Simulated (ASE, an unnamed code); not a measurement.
# What went wrong? Na2S(331) slab (63 atoms)

Program: the unnamed code. The cell: 21 S and 42 Na.

Input file input.yaml:

```yaml
crystal:
  lattice:
    - [13.87344, 0.0, 0.0]
    - [2.31224, 10.07882, 0.0]
    - [0.0, 0.0, 23.75246]
  atoms:
    - { symbol: S, position: [0.33636, 0.98552, 0.31084] }
    - { symbol: Na, position: [0.14131, 0.14938, 0.29425] }
    - { symbol: Na, position: [0.1951, 0.83033, 0.32669] }
    - { symbol: S, position: [0.43768, 0.35989, 0.37518] }
    - { symbol: Na, position: [0.9144, 0.51531, 0.35763] }
    - { symbol: Na, position: [0.96498, 0.20174, 0.38864] }
    - { symbol: S, position: [0.21265, 0.72254, 0.43679] }
    - { symbol: Na, position: [0.35166, 0.8838, 0.42104] }
    - { symbol: Na, position: [0.40501, 0.56758, 0.45423] }
    - { symbol: S, position: [0.985, 0.09534, 0.50163] }
    - { symbol: Na, position: [0.12524, 0.25058, 0.48396] }
    - { symbol: Na, position: [0.17746, 0.93691, 0.51686] }
    - { symbol: S, position: [0.4237, 0.46323, 0.56308] }
    - { symbol: Na, position: [0.89966, 0.61914, 0.5472] }
    - { symbol: Na, position: [0.9504, 0.30166, 0.57734] }
    - { symbol: S, position: [0.1971, 0.82982, 0.62596] }
    - { symbol: Na, position: [0.33662, 0.9875, 0.61076] }
    - { symbol: Na, position: [0.39021, 0.67313, 0.64207] }
    [... 39 atom lines left out ...]
    - { symbol: S, position: [0.52854, 0.82977, 0.62689] }
    - { symbol: Na, position: [0.66868, 0.99294, 0.61098] }
    - { symbol: Na, position: [0.72195, 0.6721, 0.64138] }
    - { symbol: S, position: [0.3005, 0.19962, 0.68904] }
    - { symbol: Na, position: [0.77574, 0.35626, 0.67371] }
    - { symbol: Na, position: [0.495, 0.04089, 0.7049] }
kpoints:
  mp_grid: { grid: [0, 1, 1] }
hamiltonian:
  xc: pbe
scf:
  occupations: { method: fermi_dirac, width: 0.05 }
  max_iter: 75
output:
  forces: true
```

Started as:

```
> dft run input.yaml --threads 4 --pin off --max-ram 8192MiB --backend cpu --events-out ev --progress --plain --runs-dir out
```

Log:

```text
Error: invalid value for `kpoints.mp_grid.grid`: each dimension must be in 1..=255
```

It took 0.04 s on 4 threads of Arm Neoverse V2, shared host; peak memory 0.095 GiB.

Q: Name the fault and the fix.

A zero in the k-mesh: kpoints.mp_grid.grid = [0, 1, 1].

The fix is to set kpoints.mp_grid.grid back to [1, 1, 1].

The program refused it before any cycle.

[Logs are printed without paths, hosts, clocks, repeated set-up lines and the standing remarks that a program may print on its own settings, such as how far it seeks lower states.]

[Hosts, paths, dates, database ids (printed as entryN), source tags and the programs' standing remarks are cut or masked in the printed files.]
